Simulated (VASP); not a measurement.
# ZnP: structure and properties in VASP, part 2 of 3

Aim: relax ZnP, then compute properties on the relaxed cell. The cell is invented: other elements were put on sites of a known structure type. It may not be a known or stable phase. Left out of this account: 1 further run (elastic: elastic constants of a metal on too coarse a mesh).

VASP 6.6.1, plane waves and PAW; the level of theory is named at each step.

Still holding for the runs below: This run has no spin polarisation. Its electron count is odd, so without a moment it is a metal by construction.

So far. Step 2 (Full relaxation (PBEsol + D3(BJ))): It ends with forces that vanish by symmetry and a pressure of -0.02 GPa. Step 3 (Second relaxation): It ends with forces that vanish by symmetry and a pressure of -0.01 GPa. The relaxed cell has a = 3.062 Å (conventional setting).

### 4. Single point with fields (PBEsol + D3(BJ))

Level of this step: PBEsol with D3(BJ); plane waves and PAW (Zn, P); invented cell (VASP).

A single point on the relaxed cell gives a clean self-consistent state, with density, ELF and potential written out.

Contents of INCAR:

```
SYSTEM = ZnP
PREC = Accurate
ENCUT = 400
EDIFF = 1E-06
NELM = 100
ISMEAR = 0
SIGMA = 0.05
LREAL = .FALSE.
ALGO = Normal
GGA = PS
IVDW = 12
LORBIT = 11
LWAVE = .FALSE.
LCHARG = .TRUE.
ISIF = 2
LELF = .TRUE.
LVHAR = .TRUE.
```

Contents of POSCAR:

```
ZnP
1.0
    3.0620794111      0.0000000000      0.0000000000
    0.0000000000      3.0620794111      0.0000000000
    0.0000000000      0.0000000000      3.0620794111
Zn P
1 1
Direct
    0.0000000000      0.0000000000      0.0000000000
    0.5000000000      0.5000000000      0.5000000000
```

Contents of KPOINTS:

```
Automatic mesh
0
Gamma
7 7 7
0 0 0
```

Potentials, in the order of the species: Zn and P (PBE family, release 64).

Command:

```
> mpirun -np 1 vasp_std
```

What it wrote:

```text
[... set-up lines as in an earlier step ...]
 entering main loop
       N       E                     dE             d eps       ncg     rms          rms(c)
DAV:   1     0.554102361673E+02    0.55410E+02   -0.71182E+03   480   0.148E+03
DAV:   2    -0.433244554310E+01   -0.59743E+02   -0.57350E+02   492   0.238E+02
DAV:   3    -0.685470572672E+01   -0.25223E+01   -0.24748E+01   568   0.498E+01
DAV:   4    -0.687917098244E+01   -0.24465E-01   -0.24435E-01   568   0.474E+00
DAV:   5    -0.687942345563E+01   -0.25247E-03   -0.25245E-03   556   0.520E-01    0.589E+00
DAV:   6    -0.661660568878E+01    0.26282E+00   -0.11577E+00   580   0.399E+01    0.456E+00
DAV:   7    -0.659974598030E+01    0.16860E-01   -0.17769E-01   568   0.837E+00    0.224E+00
DAV:   8    -0.659388797466E+01    0.58580E-02   -0.96720E-03   568   0.128E+00    0.300E-01
DAV:   9    -0.659355670369E+01    0.33127E-03   -0.10792E-03   704   0.894E-01    0.556E-02
DAV:  10    -0.659354046055E+01    0.16243E-04   -0.26343E-04   524   0.164E-01    0.145E-02
DAV:  11    -0.659353961512E+01    0.84543E-06   -0.23519E-05   592   0.112E-01    0.773E-03
DAV:  12    -0.659353934112E+01    0.27400E-06   -0.17434E-06   360   0.385E-02
   1 F= -.73706896E+01 E0= -.73702651E+01  d E =-.849078E-03
```

It took 4.8 s on 1 MPI rank of Intel Xeon Platinum 8488C (Sapphire Rapids), shared host; peak memory 0.13 GiB.

Parts of OUTCAR (step 4):

```text
  LATTYP: Found a simple cubic cell.
 ALAT       =     3.0620794111

The static configuration has the point symmetry O_h .

 Found     20 irreducible k-points:

   ENCUT  =  400.0 eV  29.40 Ry    5.42 a.u.   4.99  4.99  4.99*2*pi/ulx,y,z

   NELECT =      17.0000    total number of electrons

 E-fermi :   6.5702

 k-point     1 :       0.0000    0.0000    0.0000
  band No.  band energies     occupation
    ...
      5      -0.6910      2.00000
      6      -0.6910      2.00000
      7       6.2347      2.00000
      8       6.2347      2.00000
      9       6.2347      2.00000
     10       8.5686      0.00000
     11      11.6573      0.00000
     12      11.6573      0.00000

 k-point     2 :       0.1429    0.0000    0.0000
  band No.  band energies     occupation
    ...
      5      -0.7489      2.00000
      6      -0.6854      2.00000
      7       3.9811      2.00000
      8       6.5508      1.41667
      9       6.5508      1.41667
     10       9.5318      0.00000
     11      11.8428      0.00000
     12      13.6120      0.00000

 Edisp (eV)   -0.77715

  Total      -0.02417    -0.02417    -0.02417    -0.00000    -0.00000     0.00000
  in kB      -1.34890    -1.34890    -1.34890    -0.00000    -0.00000     0.00000
  external pressure =       -1.35 kB  Pullay stress =        0.00 kB

  energy-cutoff  :      400.00
  volume of cell :       28.71
      direct lattice vectors                 reciprocal lattice vectors
     3.062079411  0.000000000  0.000000000     0.326575463  0.000000000  0.000000000
     0.000000000  3.062079411  0.000000000     0.000000000  0.326575463  0.000000000
     0.000000000  0.000000000  3.062079411     0.000000000  0.000000000  0.326575463

 POSITION                                       TOTAL-FORCE (eV/Angst)
 -----------------------------------------------------------------------------------
      0.00000      0.00000      0.00000         0.000000      0.000000      0.000000
      1.53104      1.53104      1.53104         0.000000      0.000000      0.000000
 -----------------------------------------------------------------------------------
    total drift:                                0.000000      0.000000      0.000000

  FREE ENERGIE OF THE ION-ELECTRON SYSTEM (eV)
  ---------------------------------------------------
  free  energy   TOTEN  =        -7.3706896337 eV

  energy  without entropy=       -7.3698405556  energy(sigma->0) =       -7.37026509

 total charge
# of ion       s       p       d       tot
------------------------------------------
    1        0.580   0.427   9.774  10.781
    2        1.143   1.251   0.000   2.393
--------------------------------------------------
tot          1.722   1.678   9.774  13.174

[... 5 parts as in an earlier step ...]

[... 5 further parts left out ...]
```

This step gave:

```yaml
scf_cycles: 12
pressure: -0.1349 GPa
```

Valence electrons inside each PAW sphere by angular momentum. Sphere charges, by row:

```
atom  s (e)  p (e)  d (e)  tot (e)
 Zn1   0.58  0.427  9.774    10.78
  P2  1.143  1.251      0    2.393
```

Valence density in the ac plane at fractional y = 0.000, with atoms of Zn within 0.2 Å of it. It is the smooth field of the valence electrons, not physical close to the nuclei.

Ten steps, logarithmic in the rise over the least value, from '0' (0 e/Å³) to '9' (20 e/Å³):
```
9986310000013689
8864210000012468
6642100000001246
3321100000001123
1110000000000011
0000000000000000
0000000000000000
0000000000000000
0000000000000000
0000000000000000
1110000000000011
3321100000001123
6642100000001246
8864210000012468
9986310000013689
9986310000013689
```
Columns run along a (3.1 Å), rows up along c (3.1 Å). Atoms in or near the plane, at fractional coordinates: Zn at (0.00, 0.00).

ELF in the ac plane at fractional y = 0.000, with atoms of Zn within 0.2 Å of it. It is the smooth field of the valence electrons, not physical close to the nuclei.

Values, 16 rows by 16 columns:
```
0.01 0.01 0.02 0.10 0.20 0.20 0.17 0.18 0.18 0.18 0.17 0.20 0.20 0.10 0.02 0.01
0.01 0.02 0.06 0.15 0.22 0.19 0.18 0.19 0.18 0.19 0.18 0.19 0.22 0.15 0.06 0.02
0.08 0.10 0.15 0.21 0.21 0.18 0.20 0.20 0.19 0.20 0.20 0.18 0.21 0.21 0.15 0.10
0.19 0.20 0.22 0.21 0.19 0.20 0.22 0.21 0.20 0.21 0.22 0.20 0.19 0.21 0.22 0.20
0.21 0.20 0.19 0.18 0.20 0.22 0.22 0.21 0.21 0.21 0.22 0.22 0.20 0.18 0.19 0.20
0.17 0.17 0.18 0.20 0.22 0.22 0.21 0.21 0.21 0.21 0.21 0.22 0.22 0.20 0.18 0.17
0.17 0.18 0.19 0.20 0.21 0.21 0.21 0.20 0.20 0.20 0.21 0.21 0.21 0.20 0.19 0.18
0.17 0.18 0.18 0.19 0.20 0.21 0.21 0.20 0.20 0.20 0.21 0.21 0.20 0.19 0.18 0.18
0.17 0.18 0.19 0.20 0.21 0.21 0.21 0.20 0.20 0.20 0.21 0.21 0.21 0.20 0.19 0.18
0.17 0.17 0.18 0.20 0.22 0.22 0.21 0.21 0.21 0.21 0.21 0.22 0.22 0.20 0.18 0.17
0.21 0.20 0.19 0.18 0.20 0.22 0.22 0.21 0.21 0.21 0.22 0.22 0.20 0.18 0.19 0.20
0.19 0.20 0.22 0.21 0.19 0.20 0.22 0.21 0.20 0.21 0.22 0.20 0.19 0.21 0.22 0.20
0.08 0.10 0.15 0.21 0.21 0.18 0.20 0.20 0.19 0.20 0.20 0.18 0.21 0.21 0.15 0.10
0.01 0.02 0.06 0.15 0.22 0.19 0.18 0.19 0.18 0.19 0.18 0.19 0.22 0.15 0.06 0.02
0.01 0.01 0.02 0.10 0.20 0.20 0.17 0.18 0.18 0.18 0.17 0.20 0.20 0.10 0.02 0.01
0.15 0.01 0.01 0.08 0.19 0.21 0.17 0.17 0.17 0.17 0.17 0.21 0.19 0.08 0.01 0.01
```
Columns run along a (3.1 Å), rows up along c (3.1 Å). Atoms in or near the plane, at fractional coordinates: Zn at (0.00, 0.00).

Electrostatic potential energy in the ac plane at fractional y = 0.000, with atoms of Zn within 0.2 Å of it. With pseudopotentials it is smooth inside the atoms' cores, unlike the true potential.

Values in eV, 16 rows by 16 columns:
```
 -7  -8  -9 -10 -12  -7  -1   0   1   0  -1  -7 -12 -10  -9  -8
 -9  -9  -9 -12 -11  -4  -1   1   1   1  -1  -4 -11 -12  -9  -9
-10 -10 -12 -12  -7  -2   0   1   1   1   0  -2  -7 -12 -12 -10
-12 -12 -11  -7  -3  -1   1   1   2   1   1  -1  -3  -7 -11 -12
 -7  -7  -4  -2  -1   0   1   2   2   2   1   0  -1  -2  -4  -7
 -2  -1  -1   0   1   1   2   1   1   1   2   1   1   0  -1  -1
  0   0   1   1   1   2   1   1   1   1   1   2   1   1   1   0
  1   1   1   1   2   2   1   1   1   1   1   2   2   1   1   1
  0   0   1   1   1   2   1   1   1   1   1   2   1   1   1   0
 -2  -1  -1   0   1   1   2   1   1   1   2   1   1   0  -1  -1
 -7  -7  -4  -2  -1   0   1   2   2   2   1   0  -1  -2  -4  -7
-12 -12 -11  -7  -3  -1   1   1   2   1   1  -1  -3  -7 -11 -12
-10 -10 -12 -12  -7  -2   0   1   1   1   0  -2  -7 -12 -12 -10
 -9  -9  -9 -12 -11  -4  -1   1   1   1  -1  -4 -11 -12  -9  -9
 -7  -8  -9 -10 -12  -7  -1   0   1   0  -1  -7 -12 -10  -9  -8
 -7  -7  -9 -10 -12  -7  -2   0   1   0  -2  -7 -12 -10  -9  -7
```
Columns run along a (3.1 Å; values clipped at the 3rd and 97th percentile), rows up along c (3.1 Å). Atoms in or near the plane, at fractional coordinates: Zn at (0.00, 0.00).

In this run the pressure is -0.13 GPa, small enough to go on.

### 5. Band structure (PBEsol + D3(BJ))

Levels along the symmetry lines show where the bands peak and cross; KPOINTS_OPT computes them in the converged potential.

Changes to INCAR since step 4:

```diff
@@ -13,5 +13,2 @@
 LWAVE = .FALSE.
-LCHARG = .TRUE.
-ISIF = 2
-LELF = .TRUE.
-LVHAR = .TRUE.
+LCHARG = .FALSE.
```

POSCAR is that of step 4.

KPOINTS is that of step 4.

Contents of KPOINTS_OPT:

```
Line mode
16
Line-mode
Reciprocal
  0.00000000   0.00000000   0.00000000 GAMMA
  0.00000000   0.50000000   0.00000000 X

  0.00000000   0.50000000   0.00000000 X
  0.50000000   0.50000000   0.00000000 M

  0.50000000   0.50000000   0.00000000 M
  0.00000000   0.00000000   0.00000000 GAMMA

  0.00000000   0.00000000   0.00000000 GAMMA
  0.50000000   0.50000000   0.50000000 R

  0.50000000   0.50000000   0.50000000 R
  0.00000000   0.50000000   0.00000000 X

  0.50000000   0.50000000   0.00000000 M
  0.50000000   0.50000000   0.50000000 R
```

Command:

```
> mpirun -np 1 vasp_std
```

What it wrote:

```text
[... set-up lines as in an earlier step ...]
 entering main loop
       N       E                     dE             d eps       ncg     rms          rms(c)
[... 12 cycles as in an earlier step ...]
   1 F= -.73706896E+01 E0= -.73702651E+01  d E =-.849078E-03
 Start KPOINTS_OPT (optional k-point list driver)
k-point batch [1-20\96]
       N       E                     dE             ncg
DAV:   1     0.132077213372E+04   -0.37449E+04      480
DAV:   2     0.500669502919E+02   -0.12707E+04      500
DAV:   3    -0.166054153265E+02   -0.66672E+02      576
DAV:   4    -0.177096024873E+02   -0.11042E+01      564
DAV:   5    -0.177251781978E+02   -0.15576E-01      556
DAV:   6    -0.177257023965E+02   -0.52420E-03      552
DAV:   7    -0.177257121438E+02   -0.97473E-05      436
DAV:   8    -0.177257125683E+02   -0.42453E-06      380
[...]
k-point batch [81-96\96]
       N       E                     dE             ncg
DAV:   1     0.264528703861E+04   -0.97679E+04      392
DAV:   2     0.172551381810E+04   -0.91977E+03      388
DAV:   3     0.168387268051E+04   -0.41641E+02      484
DAV:   4     0.168344908564E+04   -0.42359E+00      404
DAV:   5     0.168344517282E+04   -0.39128E-02      444
DAV:   6     0.168344510577E+04   -0.67048E-04      424
DAV:   7     0.168344510434E+04   -0.14317E-05      344
DAV:   8     0.168344510425E+04   -0.88246E-07      236
```

Wall time 14 s (1 MPI rank); peak memory 0.13 GiB.

OUTCAR, selected parts (step 5):

```text
   NELECT =      17.0000    total number of electrons

 E-fermi :   6.5702

 Edisp (eV)   -0.77715

[... 20 parts as in an earlier step ...]

[... 2 further parts left out ...]
```

The electronic bands at the labelled points (eV, zero at the Fermi level; # counts the bands kept):

```
          point     #6     #7     #8     #9    #10
              Γ  -7.26  -0.34  -0.34  -0.34   2.00
0.53 of the way  -7.25  -4.99   0.69   0.69   3.76
              X  -7.23  -6.60   1.99   1.99   5.51
0.47 of the way  -7.33  -6.52  -1.93   1.27   2.24
              M  -6.20  -5.87  -5.87  -2.59   2.63
0.47 of the way  -7.36  -4.14  -3.93   1.46   3.49
              Γ  -7.26  -0.34  -0.34  -0.34   2.00
0.47 of the way  -7.39  -3.52  -2.55  -2.55   4.41
              R  -7.05  -2.12  -2.12  -2.12   0.07
0.47 of the way  -6.85  -5.83  -2.40  -1.06   1.29
              X  -7.23  -6.60   1.99   1.99   5.51
      jump to M  -6.20  -5.87  -5.87  -2.59   2.63
0.47 of the way  -6.46  -4.59  -4.59  -1.94  -0.02
              R  -7.05  -2.12  -2.12  -2.12   0.07
```

Of the projections kept (Zn, P), the largest for each band there; the rest of the weight can lie on other orbitals:

```
point       #6       #7      #8       #9      #10
    Γ  Zn 1.00   P 0.78  P 0.78   P 0.78  Zn 0.56
    X  Zn 1.00  Zn 0.95  P 0.87   P 0.87  Zn 0.52
    M  Zn 0.80   P 0.64  P 0.64  Zn 1.00   P 1.00
    Γ  Zn 1.00   P 0.78  P 0.78   P 0.78  Zn 0.56
    R  Zn 1.00   P 0.59  P 0.59   P 0.59  Zn 1.00
    X  Zn 1.00  Zn 0.95  P 0.87   P 0.87  Zn 0.52
```

The electronic bands as a text plot (rows in eV, shown from -8.0 to 5.8 only):

```
    5.5 |       **                   ***                 *
    4.9 |      *                                        *
    4.3 |     *              **     *   *              *
    3.7 |   **    *         *  *
    3.2 |  *                    *        *            *
    2.6 | *          *****         *
    2.0 |*     ******     **     **       *          *   **
    1.5 |     *  *          *              *        *   *  *
    0.9 |    *             * *              *     **   *
    0.3 |  **     * *         **             *****    *     *
   -0.3 |**               *     ****                 **      *  *
   -0.8 |            *           * *                *          *
   -1.4 |          *            *   **            ** *        *
   -2.0 | *           *  *     **   * *       ****  *       ** **
   -2.6 |           *  **     **     ************  *      **
   -3.1 |  *                  *        *     *  ***            *
   -3.7 |            *      **          **  *    *            *
   -4.3 |   *               *             **                 *
   -4.8 |             *   **                      *         *
   -5.4 |    *         ***                         *       *
   -6.0 |     *       ***                           *     **
   -6.6 |      **********                  **     ** *****  ***
   -7.1 |********************************************************
   -7.7 |**********************************    *   ***********  *
         Γ      X      M          Γ            R        X|M     R
```

There is no gap at this level.

Of the bands kept, 3 cross the Fermi level on this path.

### 6. Density of states (PBEsol + D3(BJ))

A density of states needs more k-points than a total energy; ISMEAR = -5 takes tetrahedra, and LORBIT projects the states on the PAW spheres. The mesh is finer than in the run before.

Changes to INCAR since step 5:

```diff
@@ -5,3 +5,3 @@
 NELM = 100
-ISMEAR = 0
+ISMEAR = -5
 SIGMA = 0.05
@@ -14 +14,2 @@
 LCHARG = .FALSE.
+NEDOS = 2001
```

POSCAR is that of step 5.

Contents of KPOINTS:

```
Automatic mesh
0
Gamma
11 11 11
0 0 0
```

Command:

```
> mpirun -np 1 vasp_std
```

What it wrote:

```text
[... set-up lines as in an earlier step ...]
 entering main loop
       N       E                     dE             d eps       ncg     rms          rms(c)
DAV:   1     0.556317438935E+02    0.55632E+02   -0.72545E+03  1344   0.149E+03
DAV:   2    -0.442259994758E+01   -0.60054E+02   -0.57317E+02  1380   0.240E+02
DAV:   3    -0.683336217119E+01   -0.24108E+01   -0.23573E+01  1636   0.496E+01
DAV:   4    -0.685834968958E+01   -0.24988E-01   -0.25093E-01  1492   0.483E+00
DAV:   5    -0.685863883052E+01   -0.28914E-03   -0.29133E-03  1612   0.547E-01    0.586E+00
DAV:   6    -0.659473979771E+01    0.26390E+00   -0.12267E+00  1636   0.406E+01    0.458E+00
DAV:   7    -0.657789171181E+01    0.16848E-01   -0.18259E-01  1604   0.901E+00    0.225E+00
DAV:   8    -0.657220484258E+01    0.56869E-02   -0.10409E-02  1556   0.123E+00    0.313E-01
DAV:   9    -0.657191235650E+01    0.29249E-03   -0.97874E-04  2008   0.896E-01    0.614E-02
DAV:  10    -0.657181734787E+01    0.95009E-04   -0.23436E-04  1448   0.150E-01    0.164E-02
DAV:  11    -0.657181793685E+01   -0.58898E-06   -0.26184E-05  1584   0.131E-01    0.697E-03
DAV:  12    -0.657182885497E+01   -0.10918E-04   -0.22864E-06  1092   0.543E-02    0.158E-03
DAV:  13    -0.657182957974E+01   -0.72477E-06   -0.69776E-07   772   0.132E-02
   1 F= -.73489799E+01 E0= -.73489799E+01  d E =0.000000E+00
 -----------------------------------------------------------------------------
|                                                                             |
|           W    W    AA    RRRRR   N    N  II  N    N   GGGG   !!!           |
|           W    W   A  A   R    R  NN   N  II  NN   N  G    G  !!!           |
|           W    W  A    A  R    R  N N  N  II  N N  N  G       !!!           |
|           W WW W  AAAAAA  RRRRR   N  N N  II  N  N N  G  GGG   !            |
|           WW  WW  A    A  R   R   N   NN  II  N   NN  G    G                |
|           W    W  A    A  R    R  N    N  II  N    N   GGGG   !!!           |
|                                                                             |
|     Tetrahedron method does not include variations of the Fermi             |
|     occupations, so forces and stress will be inaccurate. We suggest        |
|     using a different smearing scheme ISMEAR = 1 or 2 for metals in         |
|     relaxations.                                                            |
|                                                                             |
 -----------------------------------------------------------------------------
```

It took 9.4 s on 1 MPI rank; peak memory 0.14 GiB.

From OUTCAR (step 6):

```text
   k-points           NKPTS =     56   k-points in BZ     NKDIM =     56   number of bands    NBANDS=     12

   NELECT =      17.0000    total number of electrons

 E-fermi :   6.5187

 k-point     1 :       0.0000    0.0000    0.0000
  band No.  band energies     occupation
    ...
      5      -0.6883      2.00000
      6      -0.6883      2.00000
      7       6.2294      2.00000
      8       6.2294      2.00000
      9       6.2294      2.00000
     10       8.5657      0.00000
     11      11.6560      0.00000
     12      11.6560      0.00000

 Edisp (eV)   -0.77715

  Total      -0.08767    -0.08767    -0.08767    -0.00000    -0.00000     0.00000
  in kB      -4.89217    -4.89217    -4.89217    -0.00000    -0.00000     0.00000
  external pressure =       -4.89 kB  Pullay stress =        0.00 kB

  FREE ENERGIE OF THE ION-ELECTRON SYSTEM (eV)
  ---------------------------------------------------
  free  energy   TOTEN  =        -7.3489798723 eV

  energy  without entropy=       -7.3489798723  energy(sigma->0) =       -7.34897987

[... 7 parts as in an earlier step ...]

[... 10 further parts left out ...]
```

With tetrahedra the forces and stress of a metal are not exact derivatives of the energy.

Numbers from this step:

- SCF cycles: 13
- irreducible k-points: 56
- free energy (TOTEN): -7.349 eV
- Fermi energy: 6.519 eV
- pressure: -0.4892 GPa
- DOS at the Fermi level: 0.9400 states/eV/cell

The density of states has structure finer than the step of the table below, so its rows give means over 0.25 eV, whole bins alone (the curve runs from -12.0 to 0.416 eV). Peaks (eV: height): total -7.632: 11.1, -7.433: 28.1, -7.234: 17.2; Zn d -7.632: 10.2, -7.433: 26.6, -7.234: 16.5.

States under -12.0 eV and over 0.4 eV are left out. The density of states by energy, zero at the Fermi level; means over each step; values in states/eV/cell:

```
energy (eV)   total    Zn d
     -11.75   0.707  0.0213
     -11.50   0.715  0.0343
     -11.25   0.692  0.0481
     -11.00   0.683  0.0680
     -10.75   0.676  0.0908
     -10.50   0.614   0.105
     -10.25   0.391  0.0759
     -10.00   0.270  0.0599
      -9.75   0.195  0.0495
      -9.50   0.135  0.0394
      -9.25  0.0951  0.0314
      -9.00  0.0716  0.0262
      -8.75   0.238  0.0767
      -8.50   0.376   0.142
      -8.25   0.747   0.384
      -8.00    3.41    2.46
      -7.75    7.48    6.36
      -7.50    11.9    11.1
      -7.25    12.6    12.0
      -7.00    2.61    2.34
      -6.75    1.29   0.946
      -6.50   0.774   0.526
      -6.25   0.762   0.410
      -6.00   0.791   0.327
      -5.75   0.826   0.254
      -5.50   0.796   0.209
      -5.25   0.833   0.195
      -5.00   0.814   0.171
      -4.75   0.787   0.144
      -4.50   0.828   0.132
      -4.25   0.778   0.112
      -4.00   0.659  0.0856
      -3.75   0.618  0.0756
      -3.50   0.706  0.0805
      -3.25   0.835  0.0870
      -3.00   0.831  0.0802
      -2.75   0.592  0.0519
      -2.50   0.526  0.0412
      -2.25   0.636  0.0555
      -2.00   0.631  0.0547
      -1.75   0.741  0.0694
      -1.50   0.809  0.0665
      -1.25   0.832  0.0668
      -1.00   0.880  0.0614
      -0.75   0.780  0.0522
      -0.50   0.904  0.0575
      -0.25   0.933  0.0551
       0.00   0.966  0.0546
       0.25   0.994  0.0560
```

The finer mesh and the other smearing move the Fermi level by -0.05 eV from the 7×7×7 run, one measure of the sampling error in the zero of the bands above.

[end of part 2 of 3]

[Lines on the potential files, build, host, timing and source positions are cut from VASP's logs without a mark.]

[Logs are printed without paths, hosts, clocks, repeated set-up lines and the standing remarks that a program may print on its own settings, such as how far it seeks lower states.]

[Hosts, paths, dates, database ids (printed as entryN), source tags and the programs' standing remarks are cut or masked in the printed files.]

[A measured line is paired with the nearest computed mode of its activity, which favours agreement.]

[In band tables of VASP the shares of atoms and orbitals are scaled to a sum of 1 inside the atoms' spheres.]
